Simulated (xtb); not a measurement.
trifluoroiodomethane (CF₃I), SMILES FC(F)(F)I. All values are semi-empirical tight-binding results from xtb (GFN2-xTB unless named), good for trends rather than for accurate numbers. Geometry optimised at GFN2-xTB.

Optimised geometry:

```xyz
5

F     -1.0712    -0.6184    -1.6468
C      0.0000     0.0000    -1.1827
F      1.0712    -0.6184    -1.6468
F      0.0000     1.2369    -1.6468
I      0.0000     0.0000     0.9728
```

```yaml
point_group_as_xtb_finds_it: C3v
orbital_gap: 4.47 eV
zero_point_energy: 8.1 kcal/mol
G − E(el) at 298.15 K (modified RRHO): -10.3 kcal/mol
static polarisability (D4 model): 51.7 bohr³
solvation energy, GFN2-xTB/ALPB(water): 0.9 kcal/mol
solvation energy, GFN2-xTB/ALPB(ether): -3.0 kcal/mol
```

Computed atomic charges and the Wiberg bond orders between heavy atoms:
charges (e) F1 -0.16, C2 0.51, F3 -0.16, F4 -0.16, I5 -0.01. Bond orders F1–C2 0.99, C2–F3 0.99, C2–F4 0.99, C2–I5 0.87.
